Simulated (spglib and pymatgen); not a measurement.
An unreduced description of a crystal follows.

```cif
data_Ni6Sb2
_chemical_formula_sum 'Ni6 Sb2'
_space_group_name_H-M_alt 'P 1'
_space_group_IT_number 1
_cell_length_a 8.11179
_cell_length_b 4.48877
_cell_length_c 4.24419
_cell_angle_alpha 90.000
_cell_angle_beta 58.452
_cell_angle_gamma 56.402
loop_
_space_group_symop_operation_xyz
  'x, y, z'
loop_
_atom_site_label
_atom_site_type_symbol
_atom_site_fract_x
_atom_site_fract_y
_atom_site_fract_z
_atom_site_occupancy
Ni1 Ni 0.40241 0.17226 0.11364 1
Ni2 Ni 0.15300 0.93398 0.36305 1
Ni3 Ni 0.65300 0.06590 0.36305 1
Ni4 Ni 0.40359 0.82762 0.61246 1
Ni5 Ni 0.90241 0.32880 0.11364 1
Ni6 Ni 0.90359 0.67108 0.61246 1
Sb1 Sb 0.15300 0.57198 0.86305 1
Sb2 Sb 0.65300 0.42790 0.86305 1
```

### Question
What is the symmetry of this crystal? Give space group, standard cell and sites.

### Answer
Orthorhombic, point group mmm, Pearson symbol oP8; the primitive cell holds 8 atoms. Sites, in one of the equivalent choices of origin:

Space group Pmmn, origin choice 1 (No. 59); a = 4.244 Å, b = 5.257 Å, c = 4.489 Å, α = 90.00°, β = 90.00°, γ = 90.00°

```json
[
 {"atom": "Ni", "site": "2b", "symmetry": "mm2", "x": "0.5000", "y": "0.0000", "z": "0.3160"},
 {"atom": "Ni", "site": "4e", "symmetry": "m..", "x": "0.0000", "y": "0.2506", "z": "0.1717"},
 {"atom": "Sb", "site": "2a", "symmetry": "mm2", "x": "0.0000", "y": "0.0000", "z": "0.6780"}
]
```

The structure is the DFT-relaxed one (GGA, GGA+U or r2SCAN) of Materials Project entry mp-672371. Worked out with spglib and pymatgen to 0.01 Å.
